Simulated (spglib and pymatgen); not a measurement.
Input:

```cif
data_Al8Fe4La
_chemical_formula_sum 'La1 Al8 Fe4'
_space_group_name_H-M_alt 'P 1'
_space_group_IT_number 1
_cell_length_a 6.75490
_cell_length_b 6.75490
_cell_length_c 6.75490
_cell_angle_alpha 97.890
_cell_angle_beta 97.890
_cell_angle_gamma 136.506
loop_
_space_group_symop_operation_xyz
  'x, y, z'
loop_
_atom_site_label
_atom_site_type_symbol
_atom_site_fract_x
_atom_site_fract_y
_atom_site_fract_z
_atom_site_occupancy
La1 La 0.00000 0.00000 0.00000 1
Al1 Al 0.50000 0.72873 0.22873 1
Al2 Al 0.50000 0.27127 0.77127 1
Al3 Al 0.72873 0.50000 0.22873 1
Al4 Al 0.27127 0.50000 0.77127 1
Al5 Al 0.00000 0.34580 0.34580 1
Al6 Al 0.00000 0.65420 0.65420 1
Al7 Al 0.34580 0.00000 0.34580 1
Al8 Al 0.65420 0.00000 0.65420 1
Fe1 Fe 0.50000 0.50000 0.50000 1
Fe2 Fe 0.50000 0.00000 0.00000 1
Fe3 Fe 0.00000 0.00000 0.50000 1
Fe4 Fe 0.00000 0.50000 0.00000 1
```

Q: Determine the space group and list the independent atoms.

A: Tetragonal, point group 4/mmm, Pearson symbol tI26; the primitive cell holds 13 atoms. Sites, in one of the equivalent choices of origin:

Space group I4/mmm (No. 139); a = 8.8730 Å, b = 8.8730 Å, c = 5.0055 Å, α = 90.00°, β = 90.00°, γ = 90.00°

```
atom  site  symmetry       x       y       z
----  ----  --------  ------  ------  ------
La      2a     4/mmm  0.0000  0.0000  0.0000
Al      8j      m2m.  0.0000  0.2287  0.5000
Al      8i      m2m.  0.0000  0.3458  0.0000
Fe      8f     ..2/m  0.2500  0.2500  0.2500
```

Structure: Materials Project mp-977054, relaxed with DFT. Analysis: spglib and pymatgen, 0.01 Å.
